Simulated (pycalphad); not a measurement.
Source of the numbers: pycalphad with the COST 507 light-alloy database (1999); pressure 1 atm. The database dates from 1999; later assessments differ in places, in temperatures and in the compounds included. The system is extrapolated from its subsystems; higher-order compounds may be missing. Phase fractions are per mole of atoms. Diffusion is slow at the low end, where real alloys seldom reach equilibrium.

Problem. Give the equilibrium state of Ti-11.73Mn-8.33Fe (at.%) at 500 K.

Solution. hcp, fraction 0.686, with 0.01 Mn, <0.01 Fe at.%; LAVES_C14, fraction 0.291, with 40.3 Mn, 24.8 Fe at.%; FETI, fraction 0.023, with no Mn, 50.0 Fe at.%.

Problem. Give the equilibrium state of Ti-11.73Mn-8.33Fe (at.%) at 750 K.

Solution. hcp, fraction 0.664, with 0.16 Mn, 0.02 Fe at.%; LAVES_C14, fraction 0.336, with 34.6 Mn, 24.7 Fe at.%.

Database names, with the compositions (at.%) that they take in these runs: LAVES_C14: Ti 35-42 Mn 35-40 Fe 22-26; FETI: Ti 50 Fe 50. An entry "none" or "no" means that the model of the phase leaves that element out.
